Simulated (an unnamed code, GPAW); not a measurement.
## Ballistic transport through heptane-1,7-dithiol between two Al chains, from relaxation to T(E)

Aim: the conductance of heptane-1,7-dithiol between two Al chains after relaxation, and whether geometry, basis or functional moves it most.

Method: unnamed-code plane waves; relaxation of the junction with the lead ends held; PAW set soft_1, in the first sound run; inputs show where later runs differ, in GPAW 26.7.0 and the unnamed code.

## (1) The starting structure

The cell holds 37 atoms: 14 Al, 2 S, 14 H and 7 C. Cell: a = 10.703 Å, b = 11.859 Å, c = 42.806 Å, α = 90.0°, β = 90.0°, γ = 90.0°. Regions: left lead, 7 atoms (7 Al); channel, 23 atoms (2 S, 14 H and 7 C); right lead, 7 atoms (7 Al). Vacuum lies along a and b. The structure is stacked along c, and the current runs across the ab planes.

## (2) Relaxation

Transmission follows bond lengths closely, so the atoms between the held lead ends are relaxed first, from a slightly shaken start that lets symmetry break.

input.yaml reads:

```yaml
crystal:
  lattice:
    - [10.70279868, 0.0, 0.0]
    - [0.0, 11.8592683521, 0.0]
    - [0.0, 0.0, 42.8063778036]
  atoms:
    - { symbol: Al, position: [0.5, 0.5, 0.0280332058] }
    - { symbol: Al, position: [0.5, 0.5, 0.0840996175] }
    - { symbol: Al, position: [0.5, 0.5, 0.1401660292] }
    - { symbol: Al, position: [0.5, 0.5, 0.1962324408] }
    - { symbol: Al, position: [0.5, 0.5, 0.2522988525] }
    - { symbol: Al, position: [0.502522433, 0.4988404632, 0.3074443135] }
    - { symbol: Al, position: [0.501846333, 0.5024169093, 0.3647993531] }
    - { symbol: S, position: [0.3272394906, 0.4115830489, 0.3843235943] }
    - { symbol: H, position: [0.4637167965, 0.2709254995, 0.4098839263] }
    - { symbol: C, position: [0.3852203786, 0.328605736, 0.4157759327] }
    - { symbol: H, position: [0.3018641018, 0.2731322306, 0.4236292835] }
    - { symbol: H, position: [0.5016391524, 0.4543057213, 0.4375670243] }
    - { symbol: C, position: [0.4209897125, 0.4014361424, 0.4450085716] }
    - { symbol: H, position: [0.3425932641, 0.4563603991, 0.4503864477] }
    - { symbol: H, position: [0.5388570078, 0.2718798385, 0.4666044881] }
    - { symbol: C, position: [0.4610701906, 0.3295432667, 0.4722473711] }
    - { symbol: H, position: [0.3797096774, 0.272981222, 0.4791392975] }
    - { symbol: H, position: [0.5802925173, 0.4572934744, 0.4921983763] }
    - { symbol: C, position: [0.4993995252, 0.4014733375, 0.4988193305] }
    - { symbol: H, position: [0.4237756346, 0.4586699577, 0.5062357827] }
    - { symbol: H, position: [0.6231327814, 0.2749035793, 0.5205261402] }
    - { symbol: C, position: [0.5448005666, 0.3275889425, 0.527926743] }
    - { symbol: H, position: [0.4564716843, 0.2714780546, 0.535943889] }
    - { symbol: H, position: [0.6538394169, 0.4544068109, 0.5483912322] }
    - { symbol: C, position: [0.576601656, 0.3987111012, 0.5549381552] }
    - { symbol: H, position: [0.5004068392, 0.4606305555, 0.5629008658] }
    - { symbol: H, position: [0.702687027, 0.2718469301, 0.5769765214] }
    - { symbol: C, position: [0.6186366444, 0.3298456877, 0.583791576] }
    - { symbol: H, position: [0.5356248244, 0.2784401698, 0.5907869222] }
    - { symbol: S, position: [0.6641960902, 0.4161078912, 0.6156951181] }
    - { symbol: Al, position: [0.4964704828, 0.4990535889, 0.6342076229] }
    - { symbol: Al, position: [0.4968388544, 0.5018305894, 0.691968082] }
    - { symbol: Al, position: [0.5, 0.5, 0.7477011475] }
    - { symbol: Al, position: [0.5, 0.5, 0.8037675592] }
    - { symbol: Al, position: [0.5, 0.5, 0.8598339708] }
    - { symbol: Al, position: [0.5, 0.5, 0.9159003825] }
    - { symbol: Al, position: [0.5, 0.5, 0.9719667942] }
kpoints:
  mp_grid: { grid: [1, 1, 2] }
hamiltonian:
  xc: pbe
  pseudopotentials: { kind: paw, paw: { folder: soft_1 } }
scf:
  occupations: { method: fermi_dirac, width: 0.1 }
relax:
  f_tol: 0.03
  max_steps: 80
  constraints: [{ sites: [0, 1, 2, 3, 4, 32, 33, 34, 35, 36] }]
```

Run with:

```sh
dft run input.yaml --threads 4 --pin off --max-ram 8192MiB --backend cpu --events-out ev --progress --plain --runs-dir out
```

Numbers of over 12 decimals in the logs are rounded to 6 here.

What it wrote:

```text
Engine: dft, aarch64-unknown-linux-gnu
Pseudopotentials: kind: paw
Pseudopotential: Al, paw, valence charge 3, recommended cutoff 420 eV (normal), soft_1/Al.paw
Pseudopotential: S, paw, valence charge 6, recommended cutoff 420 eV (normal), soft_1/S.paw
Pseudopotential: H, paw, valence charge 1, recommended cutoff 420 eV (normal), soft_1/H.paw
Pseudopotential: C, paw, valence charge 4, recommended cutoff 420 eV (normal), soft_1/C.paw
Functional definition: PBE
  parameter kappa = 0.804
  parameter beta = 0.066725
  exchange = pbe_x(kappa = kappa, mu = beta*pi^2/3)
  correlation = pbe_c(beta = beta)
Crystal: 37 atoms, lattice volume = 5433.301 Å³
Basis set: ecut = 420 eV, 106227 PW (Γ), exchange–correlation on 144×160×576 points (8 copies of the dense FFT grid, shifted against one another)
Bands: 85, of which v1, the nominal top of the filled ones, is band 48 counted from 1 (47 counted from 0)
Symmetry: 1 space group operations
Space group: P1 (ITA 1), of the structure as read, at distance tolerance 1.8e-4 Å
k-points: 2
Non-local potential: Al, projectors of the file, l = 0: 2, l = 1: 2, l = 2: 1
Non-local potential: S, projectors of the file, l = 0: 2, l = 1: 2, l = 2: 1
Non-local potential: H, projectors of the file, l = 0: 2, l = 1: 1
Non-local potential: C, projectors of the file, l = 0: 2, l = 1: 2, l = 2: 1
PAW form: soft (Blöchl's): semilocal exchange-correlation on the pseudo side does not see the compensation charge
PAW one-centre angular grid: Al, 110 points (default); XC on 64 Gauss nodes
PAW one-centre angular grid: S, 110 points (default); XC on 64 Gauss nodes
PAW one-centre angular grid: H, 110 points (default); XC on 64 Gauss nodes
PAW one-centre angular grid: C, 110 points (default); XC on 64 Gauss nodes
Initial density: superposition of atomic densities (neutral atoms: chi_scale 0, normalization atom)
Initial wavefunctions: pseudopotential atomic-orbital guess
Functional: x = pbe(κ = 0.804, μ = 0.219515), c = pbe(β = 0.066725)
SCF iter   1: F=—  HF=-11298.840360 eV  |F-HF|=—  |Δ(HF+E_count)|=         —  Δρ=2.36e-2  dr2=4.23e1  ethr=3.10e-3  ⟨swp⟩=9.0  Hψ=1002  notcnv=0  defer=5
preconditioner: auto → LDOS  [metal: Δε(μ)=0.099 eV  Ē_g=4.918 eV  σ=0.100 eV  W_gap=0.24  n_scr=258 (ndim 8)  ℏωp=3.1 eV  f_vac=0.700  D(μ)=23.89/eV (n_scr^D=68)  β→1.0]
SCF iter   2: F=—  HF=-11293.469461 eV  |F-HF|=—  |Δ(HF+E_count)|=    5.37e0  Δρ=1.94e-2  dr2=3.24e1  ethr=3.10e-3  ⟨swp⟩=10.5  Hψ=1031  notcnv=0  defer=25
SCF iter   3: F=—  HF=-11285.176091 eV  |F-HF|=—  |Δ(HF+E_count)|=    8.29e0  Δρ=2.95e-3  dr2=1.14e0  ethr=3.10e-3  ⟨swp⟩=9.5  Hψ=718  notcnv=0  defer=22
SCF iter   4: F=—  HF=-11284.991505 eV  |F-HF|=—  |Δ(HF+E_count)|=   1.85e-1  Δρ=1.27e-3  dr2=2.96e-1  ethr=1.18e-3  ⟨swp⟩=4.0  Hψ=297  notcnv=0  defer=22
SCF iter   5: F=—  HF=-11284.983706 eV  |F-HF|=—  |Δ(HF+E_count)|=   7.80e-3  Δρ=1.07e-3  dr2=1.88e-1  ethr=3.09e-4  ⟨swp⟩=2.0  Hψ=288  notcnv=0  defer=22
SCF iter   6: F=—  HF=-11284.959174 eV  |F-HF|=—  |Δ(HF+E_count)|=   2.45e-2  Δρ=5.45e-4  dr2=6.58e-2  ethr=1.96e-4  ⟨swp⟩=2.0  Hψ=217  notcnv=0  defer=22
SCF iter   7: F=—  HF=-11284.954386 eV  |F-HF|=—  |Δ(HF+E_count)|=   4.79e-3  Δρ=2.74e-4  dr2=1.29e-2  ethr=6.85e-5  ⟨swp⟩=2.0  Hψ=238  notcnv=0  defer=22
SCF iter   8: F=—  HF=-11284.953168 eV  |F-HF|=—  |Δ(HF+E_count)|=   1.22e-3  Δρ=1.07e-4  dr2=1.87e-3  ethr=1.34e-5  ⟨swp⟩=2.0  Hψ=236  notcnv=0  defer=22
SCF iter   9: F=—  HF=-11284.953167 eV  |F-HF|=—  |Δ(HF+E_count)|=   1.96e-6  Δρ=4.81e-5  dr2=4.23e-4  ethr=1.95e-6  ⟨swp⟩=2.5  Hψ=222  notcnv=0  defer=22
SCF iter  10: F=—  HF=-11284.953174 eV  |F-HF|=—  |Δ(HF+E_count)|=   7.58e-6  Δρ=2.29e-5  dr2=8.81e-5  ethr=4.41e-7  ⟨swp⟩=1.5  Hψ=197  notcnv=0  defer=22
SCF iter  11: F=—  HF=-11284.953181 eV  |F-HF|=—  |Δ(HF+E_count)|=   6.65e-6  Δρ=1.38e-5  dr2=2.39e-5  ethr=2.34e-8  ⟨swp⟩=5.0  Hψ=554  notcnv=0
SCF iter  12: F=-11284.953176 eV  HF=-11284.953178 eV  |F-HF|=2.92e-6  |Δ(HF+E_count)|=   2.30e-6  Δρ=7.21e-6  dr2=5.95e-6  ethr=2.34e-8  ⟨swp⟩=5.0  Hψ=475  notcnv=0
SCF 1 converged in 12 iterations: F = -11284.953176 eV  dr2 = 5.95e-6
  greatest PAW one-centre occupation: 0.857 electrons in one spin orbital (limit 2), on the S atom at site 7 (counted from 0), in its partial waves of l = 0
relax step   1: F+E_penalty+E_count = -11284.95317555 eV  Δ(F+E_penalty+E_count) = +0.000e0 eV  max|allowed force component| = 3.490e0 eV/Å  Δτ_max = 0.0000 Å  (12 SCF iters, dr2 threshold 2.25e-5 eV, accepted)
Initial density: handed on by an earlier stage of this run
Initial wavefunctions: those handed on with the density
iter 1 solved again at ethr=1.09e-3 eV; its pass at ethr=3.10e-3 eV (dr2=1.05e0 eV) is discarded
SCF iter   1: F=—  HF=-11285.970723 eV  |F-HF|=—  |Δ(HF+E_count)|=         —  Δρ=2.94e-3  dr2=1.07e0  ethr=1.09e-3  ⟨swp⟩=1.0  Hψ=687  notcnv=0  defer=23
preconditioner: auto → LDOS  [metal: Δε(μ)=0.070 eV  Ē_g=6.535 eV  σ=0.100 eV  W_gap=0.17  n_scr=258 (ndim 8)  ℏωp=4.4 eV  f_vac=0.735  D(μ)=22.39/eV (n_scr^D=66)  β→1.0]
SCF iter   2: F=—  HF=-11285.900048 eV  |F-HF|=—  |Δ(HF+E_count)|=   7.07e-2  Δρ=1.54e-3  dr2=1.99e-1  ethr=1.09e-3  ⟨swp⟩=3.0  Hψ=286  notcnv=0  defer=23
SCF iter   3: F=—  HF=-11285.869948 eV  |F-HF|=—  |Δ(HF+E_count)|=   3.01e-2  Δρ=8.66e-4  dr2=8.31e-2  ethr=2.08e-4  ⟨swp⟩=2.0  Hψ=343  notcnv=0  defer=23
SCF iter   4: F=—  HF=-11285.856687 eV  |F-HF|=—  |Δ(HF+E_count)|=   1.33e-2  Δρ=3.11e-4  dr2=1.91e-2  ethr=8.66e-5  ⟨swp⟩=2.0  Hψ=204  notcnv=0  defer=23
SCF iter   5: F=—  HF=-11285.855132 eV  |F-HF|=—  |Δ(HF+E_count)|=   1.56e-3  Δρ=1.29e-4  dr2=2.24e-3  ethr=1.99e-5  ⟨swp⟩=3.0  Hψ=253  notcnv=0  defer=23
SCF iter   6: F=—  HF=-11285.854957 eV  |F-HF|=—  |Δ(HF+E_count)|=   1.75e-4  Δρ=5.18e-5  dr2=4.47e-4  ethr=2.33e-6  ⟨swp⟩=2.0  Hψ=237  notcnv=0  defer=23
SCF iter   7: F=-11285.854935 eV  HF=-11285.854975 eV  |F-HF|=4.00e-5  |Δ(HF+E_count)|=   1.83e-5  Δρ=2.28e-5  dr2=7.81e-5  ethr=1.04e-7  ⟨swp⟩=4.0  Hψ=600  notcnv=0
SCF 2 converged in 7 iterations: F = -11285.854935 eV  dr2 = 7.81e-5
  greatest PAW one-centre occupation: 0.858 electrons in one spin orbital (limit 2), on the S atom at site 29 (counted from 0), in its partial waves of l = 0
relax step   2: F+E_penalty+E_count = -11285.85493481 eV  Δ(F+E_penalty+E_count) = -9.018e-1 eV  max|allowed force component| = 1.280e0 eV/Å  Δτ_max = 0.1932 Å  (7 SCF iters, dr2 threshold 1.00e-4 eV, accepted)
iter 1 solved again at ethr=5.29e-4 eV; its pass at ethr=3.10e-3 eV (dr2=5.08e-1 eV) is discarded
[...]
relax step  64: F+E_penalty+E_count = -11287.53045773 eV  Δ(F+E_penalty+E_count) = -1.657e-7 eV  max|allowed force component| = 2.145e-2 eV/Å  Δτ_max = 0.0000 Å  (4 SCF iters, accepted)
relax step  65: F+E_penalty+E_count = -11287.53089529 eV  Δ(F+E_penalty+E_count) = -4.376e-4 eV  max|allowed force component| = 1.681e-2 eV/Å  Δτ_max = 0.1102 Å  (9 SCF iters, accepted)
relax step  66: F+E_penalty+E_count = -11287.53091709 eV  Δ(F+E_penalty+E_count) = -2.180e-5 eV  max|allowed force component| = 3.290e-2 eV/Å  Δτ_max = 0.1423 Å  (9 SCF iters, accepted)
SCF iter   1: F=—  HF=-11287.539465 eV  |F-HF|=—  |Δ(HF+E_count)|=         —  Δρ=1.24e-3  dr2=4.17e-2  ethr=4.42e-4  ⟨swp⟩=2.5  Hψ=354  notcnv=0  defer=29
preconditioner: auto → LDOS  [metal: Δε(μ)=0.089 eV  Ē_g=6.512 eV  σ=0.100 eV  W_gap=0.22  n_scr=258 (ndim 8)  ℏωp=4.4 eV  f_vac=0.736  D(μ)=17.84/eV (n_scr^D=38)  β→1.0]
SCF iter   2: F=—  HF=-11287.537591 eV  |F-HF|=—  |Δ(HF+E_count)|=   1.87e-3  Δρ=4.28e-4  dr2=1.70e-2  ethr=4.35e-5  ⟨swp⟩=3.0  Hψ=286  notcnv=0  defer=29
SCF iter   3: F=—  HF=-11287.531569 eV  |F-HF|=—  |Δ(HF+E_count)|=   6.02e-3  Δρ=1.27e-4  dr2=1.06e-3  ethr=1.77e-5  ⟨swp⟩=3.0  Hψ=231  notcnv=0  defer=29
SCF iter   4: F=—  HF=-11287.531254 eV  |F-HF|=—  |Δ(HF+E_count)|=   3.15e-4  Δρ=2.75e-5  dr2=5.90e-5  ethr=1.10e-6  ⟨swp⟩=2.0  Hψ=219  notcnv=0  defer=29
SCF iter   5: F=—  HF=-11287.531098 eV  |F-HF|=—  |Δ(HF+E_count)|=   1.56e-4  Δρ=9.25e-6  dr2=6.42e-6  ethr=6.14e-8  ⟨swp⟩=2.0  Hψ=256  notcnv=0  defer=29
SCF iter   6: F=—  HF=-11287.531099 eV  |F-HF|=—  |Δ(HF+E_count)|=   6.47e-7  Δρ=2.83e-6  dr2=6.80e-7  ethr=6.69e-9  ⟨swp⟩=2.0  Hψ=219  notcnv=0  defer=29
SCF iter   7: F=—  HF=-11287.531100 eV  |F-HF|=—  |Δ(HF+E_count)|=   8.41e-7  Δρ=1.42e-6  dr2=2.07e-7  ethr=1.04e-10  ⟨swp⟩=6.0  Hψ=583  notcnv=0
SCF iter   8: F=-11287.531100 eV  HF=-11287.531100 eV  |F-HF|=7.40e-9  |Δ(HF+E_count)|=   2.26e-7  Δρ=6.87e-7  dr2=5.41e-8  ethr=1.04e-10  ⟨swp⟩=5.0  Hψ=539  notcnv=0
SCF 67 converged in 8 iterations: F = -11287.531100 eV  dr2 = 5.41e-8
relax step  67: F+E_penalty+E_count = -11287.53109972 eV  Δ(F+E_penalty+E_count) = -1.826e-4 eV  max|allowed force component| = 1.245e-2 eV/Å  Δτ_max = 0.0388 Å  (8 SCF iters, accepted)
SCF converged after 8 iterations
Free energy (F): -11287.531100 eV
Harris-Foulkes:  -11287.531100 eV  (|F-HF|=7.40e-9)
Internal energy: -11286.945793 eV  (E = F + TS)
E sigma→0 (E₀):  -11287.238446 eV
Entropy (-TS):   -0.585307 eV (-15.819 meV/atom)
Fermi energy:    -3.308470 eV
--- Per-component energies (eV) ---
  E_band       = -860.762331
  E_kinetic    = 1287.038037
  E_local      = -13707.317048  (includes V_loc(G=0)·N_el)
  E_nonlocal   = 391.977970
  E_hartree    = 6194.267993
  E_xc         = -1119.746731
  E_vxc        = -1085.088665  (∫ρ·V_xc dr)
  E_paw        = -8499.417146  (= ΣΔE_a)
  E_vpaw       = -135.886099  (= ΣTr[D̂ρ^β])
  E_aug_tail   = -0.015041  (compensation charges beyond the density's cutoff)
  E_ewald      = 4166.266173
  E_smearing   = -0.585307  (= −TS)
  E_closure    = -0.000000  (closes the sum)
  Σ components = -11287.531100   (vs F -11287.531100, Δ=0.00e0)
--- Forces (eV/Å), atoms counted from 1 ---
  atom   1  Al    -0.03230042    -0.00822648    -0.01159754
  atom   2  Al     0.04642599     0.01599604    -0.01784005
  atom   3  Al     0.01281660    -0.01811872    -0.22443187
  atom   4  Al    -0.21396678    -0.01046867    -0.31127612
  atom   5  Al     0.19221001     0.02258789     0.98461069
  atom   6  Al     0.00095082    -0.00079623     0.00062273
  atom   7  Al    -0.00179410    -0.00026637    -0.00127300
  atom   8  S      0.00162317     0.00137383    -0.00382758
  atom   9  H     -0.00190048    -0.00088196     0.00021442
  atom  10  C      0.00072999    -0.00120981     0.00818887
  atom  11  H     -0.00024529     0.00200973    -0.00021692
  atom  12  H      0.00029199    -0.00245351    -0.00035414
  atom  13  C     -0.00140772     0.00125471    -0.00555838
  atom  14  H      0.00229048     0.00057700     0.00005760
  atom  15  H     -0.00273499     0.00128022     0.00076091
  atom  16  C      0.00409255    -0.00533781     0.00147043
  atom  17  H      0.00008502     0.00353200     0.00018510
  atom  18  H      0.00010166    -0.00312324    -0.00087495
  atom  19  C     -0.00378907     0.00481074     0.00020855
  atom  20  H      0.00209531    -0.00102481    -0.00070524
  atom  21  H     -0.00257841     0.00177678     0.00062055
  atom  22  C      0.00272586    -0.00473926     0.00183241
  atom  23  H     -0.00013794     0.00382855     0.00024458
  atom  24  H     -0.00017707    -0.00525148     0.00000078
  atom  25  C     -0.00401608     0.00504376    -0.00168231
  atom  26  H      0.00384919    -0.00111610    -0.00127738
  atom  27  H     -0.00606933    -0.00001134     0.00155720
  atom  28  C     -0.00144704     0.00196005     0.01245247
  atom  29  H      0.00139730     0.00683716    -0.00079203
  atom  30  S      0.00789712    -0.01203748    -0.00923685
  atom  31  Al    -0.00217118     0.00286501    -0.00305040
  atom  32  Al     0.00309407    -0.00414876     0.00400807
  atom  33  Al     0.00471027    -0.02787378    -0.83455677
  atom  34  Al    -0.05855239     0.07667788     0.30837263
  atom  35  Al     0.05470995    -0.07245500     0.05170119
  atom  36  Al    -0.02321777     0.03193390     0.04100110
  atom  37  Al     0.01453501    -0.00495062     0.01039374
  max |Σ_I F_I| component: 1.46e-4 eV/Å
--- Relaxed structure (67 steps of the walk, 65 accepted, 0 SCFs on fresh bases) ---
  F+E_penalty+E_count = -11287.53109972 eV   max|allowed force component| = 1.245e-2 eV/Å
  atoms:
    - { symbol: Al, position: [0.500000, 0.500000, 0.028033] }
    - { symbol: Al, position: [0.500000, 0.500000, 0.0840996175] }
    - { symbol: Al, position: [0.500000, 0.500000, 0.140166] }
    - { symbol: Al, position: [0.500000, 0.500000, 0.196232] }
    - { symbol: Al, position: [0.500000, 0.500000, 0.2522988525] }
    - { symbol: Al, position: [0.670044, 0.496503, 0.292926] }
    - { symbol: Al, position: [0.458873, 0.474597, 0.317880] }
    - { symbol: S, position: [0.302446, 0.468522, 0.352069] }
    - { symbol: H, position: [0.490320, 0.435114, 0.383724] }
    - { symbol: C, position: [0.389348, 0.425065, 0.387696] }
    - { symbol: H, position: [0.370869, 0.334728, 0.390922] }
    - { symbol: H, position: [0.369222, 0.581838, 0.412878] }
    - { symbol: C, position: [0.347919, 0.491927, 0.416442] }
    - { symbol: H, position: [0.245615, 0.485964, 0.418743] }
    - { symbol: H, position: [0.512490, 0.455772, 0.444282] }
    - { symbol: C, position: [0.410063, 0.449629, 0.446606] }
    - { symbol: H, position: [0.389208, 0.359178, 0.449636] }
    - { symbol: H, position: [0.390463, 0.604207, 0.473061] }
    - { symbol: C, position: [0.368203, 0.513969, 0.475885] }
    - { symbol: H, position: [0.265585, 0.509110, 0.477875] }
    - { symbol: H, position: [0.529889, 0.475539, 0.504425] }
    - { symbol: C, position: [0.427229, 0.470652, 0.506284] }
    - { symbol: H, position: [0.404688, 0.380480, 0.509179] }
    - { symbol: H, position: [0.406942, 0.626106, 0.532516] }
    - { symbol: C, position: [0.383769, 0.536149, 0.535266] }
    - { symbol: H, position: [0.281243, 0.531672, 0.537135] }
    - { symbol: H, position: [0.543934, 0.498965, 0.564877] }
    - { symbol: C, position: [0.441648, 0.492766, 0.565664] }
    - { symbol: H, position: [0.416191, 0.404314, 0.569737] }
    - { symbol: S, position: [0.384390, 0.578994, 0.598969] }
    - { symbol: Al, position: [0.456682, 0.507828, 0.643544] }
    - { symbol: Al, position: [0.408311, 0.592614, 0.698699] }
    - { symbol: Al, position: [0.500000, 0.500000, 0.7477011475] }
    - { symbol: Al, position: [0.500000, 0.500000, 0.8037675592] }
    - { symbol: Al, position: [0.500000, 0.500000, 0.859834] }
    - { symbol: Al, position: [0.500000, 0.500000, 0.9159003825] }
    - { symbol: Al, position: [0.500000, 0.500000, 0.971967] }
```

Run time: 18 min. Hardware: 4 threads of Arm Neoverse V1, shared host; peak memory 5.6 GiB; 68 min of CPU time.

Relaxation path (22 of 67):

| step | energy less that of the first step (eV) | largest force component (eV/Å) |
| --- | --- | --- |
| 1 | 0.0000 | 3.4901 |
| 4 | -1.4806 | 0.3038 |
| 7 | -1.7523 | 0.1571 |
| 10 | -1.9372 | 0.2492 |
| 14 | -2.0605 | 0.1548 |
| 17 | -2.0935 | 0.0915 |
| 20 | -2.1309 | 0.0565 |
| 23 | -2.1722 | 0.0772 |
| 26 | -2.2211 | 0.0908 |
| 29 | -2.2756 | 0.0495 |
| 32 | -2.3343 | 0.0605 |
| 36 | -2.4558 | 0.1224 |
| 39 | -2.4939 | 0.2505 |
| 42 | -2.5147 | 0.0640 |
| 45 | -2.5340 | 0.0495 |
| 48 | -2.5435 | 0.1298 |
| 51 | -2.5522 | 0.1855 |
| 54 | -2.5628 | 0.1163 |
| 58 | -2.5726 | 0.0764 |
| 61 | -2.5762 | 0.0578 |
| 64 | -2.5773 | 0.0215 |
| 67 | -2.5779 | 0.0125 |

Relaxation steps 39, 41 were tried and not accepted.

The atoms that moved most (Å):

| atom | dx | dy | dz | length |
| --- | --- | --- | --- | --- |
| S30 | -2.995 | 1.932 | -0.716 | 3.635 |
| H24 | -2.642 | 2.036 | -0.680 | 3.405 |
| H27 | -1.699 | 2.693 | -0.518 | 3.226 |
| C28 | -1.894 | 1.932 | -0.776 | 2.815 |
| H18 | -2.032 | 1.742 | -0.819 | 2.799 |
| C25 | -2.064 | 1.630 | -0.842 | 2.761 |
| H26 | -2.346 | 0.842 | -1.103 | 2.726 |
| H21 | -0.998 | 2.379 | -0.689 | 2.671 |

This step gave:

```yaml
free_energy: -11287.5311 eV
smearing_term_ts: 0.5853 eV
symmetry_operations: 1
```

The relaxation lowered the energy of the cell by 2.58 eV.

(Continued in part 2 of 4.)

[Logs are printed without paths, hosts, clocks, repeated set-up lines and the standing remarks that a program may print on its own settings, such as how far it seeks lower states.]

[Hosts, paths, dates, database ids (printed as entryN), source tags and the programs' standing remarks are cut or masked in the printed files.]
